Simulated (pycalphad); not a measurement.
All values are pycalphad results on the COST 507 light-alloy database (1999) (1 atm), not direct measurements. The data set is of 1999 and partly superseded. Phase fractions are per mole of atoms.

**Question.** Give the equilibrium state of Zn-0.34Cu (at.%) at 400 K.

**Answer.** hcp (Zn), fraction 0.999, with 0.32 Cu at.%; hcp, fraction 0.001, with 14.7 Cu at.%.

In Cu-Zn the hcp model also describes the ε phase near CuZn₄.
